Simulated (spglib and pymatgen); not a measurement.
LuGePd2: a form to analyse

Space group Pnma (No. 62); a = 7.188 Å, b = 7.084 Å, c = 5.512 Å, α = 90.00°, β = 90.00°, γ = 90.00°

| atom | site | symmetry | x | y | z |
|---|---|---|---|---|---|
| Lu | 4c | .m. | 0.0256 | 0.2500 | 0.1452 |
| Ge | 4c | .m. | 0.1192 | 0.7500 | 0.3581 |
| Pd | 8d | 1 | 0.1858 | 0.0508 | 0.5846 |

Which lines does a powder of this crystal give with Cu Kα radiation (λ = 1.54184 Å)?

Simulated powder pattern, Cu Kα, λ = 1.54184 Å (kinematic, ideal powder, no thermal factors, no anomalous dispersion; the 30 strongest lines at most, above 1 %, up to 2θ = 90°):

```json
[
 {"2θ (°)": "32.31", "I/Imax (%)": "55", "hkl": "(211)"},
 {"2θ (°)": "32.53", "I/Imax (%)": "41", "hkl": "(121)"},
 {"2θ (°)": "34.87", "I/Imax (%)": "23", "hkl": "(102)"},
 {"2θ (°)": "35.59", "I/Imax (%)": "81", "hkl": "(220)"},
 {"2θ (°)": "37.17", "I/Imax (%)": "100", "hkl": "(112)"},
 {"2θ (°)": "39.28", "I/Imax (%)": "39", "hkl": "(221)"},
 {"2θ (°)": "41.08", "I/Imax (%)": "57", "hkl": "(301)"},
 {"2θ (°)": "41.28", "I/Imax (%)": "8.4", "hkl": "(202)"},
 {"2θ (°)": "41.52", "I/Imax (%)": "13", "hkl": "(022)"},
 {"2θ (°)": "41.61", "I/Imax (%)": "18", "hkl": "(031)"},
 {"2θ (°)": "43.10", "I/Imax (%)": "13", "hkl": "(311)"},
 {"2θ (°)": "43.47", "I/Imax (%)": "28", "hkl": "(122)"},
 {"2θ (°)": "43.56", "I/Imax (%)": "38", "hkl": "(131)"},
 {"2θ (°)": "45.99", "I/Imax (%)": "9.5", "hkl": "(230)"},
 {"2θ (°)": "51.61", "I/Imax (%)": "16", "hkl": "(040)"},
 {"2θ (°)": "52.61", "I/Imax (%)": "17", "hkl": "(132)"},
 {"2θ (°)": "53.64", "I/Imax (%)": "12", "hkl": "(401)"},
 {"2θ (°)": "55.31", "I/Imax (%)": "16", "hkl": "(411)"},
 {"2θ (°)": "62.54", "I/Imax (%)": "11", "hkl": "(223)"},
 {"2θ (°)": "64.96", "I/Imax (%)": "20", "hkl": "(332)"},
 {"2θ (°)": "65.24", "I/Imax (%)": "11", "hkl": "(430)"},
 {"2θ (°)": "67.69", "I/Imax (%)": "7.9", "hkl": "(431)"},
 {"2θ (°)": "67.99", "I/Imax (%)": "8.6", "hkl": "(341)"},
 {"2θ (°)": "68.04", "I/Imax (%)": "7.8", "hkl": "(004)"},
 {"2θ (°)": "69.75", "I/Imax (%)": "8.8", "hkl": "(323)"},
 {"2θ (°)": "73.08", "I/Imax (%)": "14", "hkl": "(521)"},
 {"2θ (°)": "73.94", "I/Imax (%)": "9.2", "hkl": "(251)"},
 {"2θ (°)": "76.80", "I/Imax (%)": "17", "hkl": "(152)"},
 {"2θ (°)": "79.21", "I/Imax (%)": "8.5", "hkl": "(224)"},
 {"2θ (°)": "80.00", "I/Imax (%)": "9.4", "hkl": "(522)"}
]
```

Structure: Materials Project mp-1189057, relaxed with DFT. (spglib and pymatgen; tolerance 0.01 Å.)
